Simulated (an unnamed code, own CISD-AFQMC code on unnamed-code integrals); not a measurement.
H3BN, SMILES `[BH-]N` (lower singlet) (charge -1, multiplicity 1). This singlet lies 1.18 eV below the relaxed triplet at the level frozen-core CCSD(T)/aug-cc-pVTZ // PBE0-D3(BJ)/def2-TZVPD (unnamed code).

Cartesian coordinates (Å):
```xyz
5

B      0.8257    -0.6184     0.0481
N     -0.4751    -0.0436    -0.0003
H      1.6414     0.3102    -0.0095
H     -0.6860     0.9553    -0.0671
H     -1.3060    -0.6034     0.0288
```
Charge -1, spin multiplicity 1.

Frozen-core correlation energies in aug-cc-pVDZ at a geometry from PBE0-D3(BJ)/def2-TZVPD, on an HF energy of -80.81070 Ha (<S^2> = 0.00, restricted and unstable towards unrestricted orbitals). Wave-function levels are from the unnamed code, the walk from an own CISD-AFQMC code on the unnamed code integrals (time step 0.005/Ha, trial state from CCSD amplitudes, largest double 0.07).

```
level    correlation energy (mHa)
-------  ------------------------
MP2                        -290.5
CCSD                       -316.4
CCSD(T)                    -328.5
```

Question: What correlation energy does phaseless AFQMC give, and where does it lie among these levels?

Answer: -329.9 ± 0.3 mHa (one standard error). AFQMC minus each level: MP2 -39.4 mHa, CCSD -13.5 mHa, CCSD(T) -1.4 mHa.
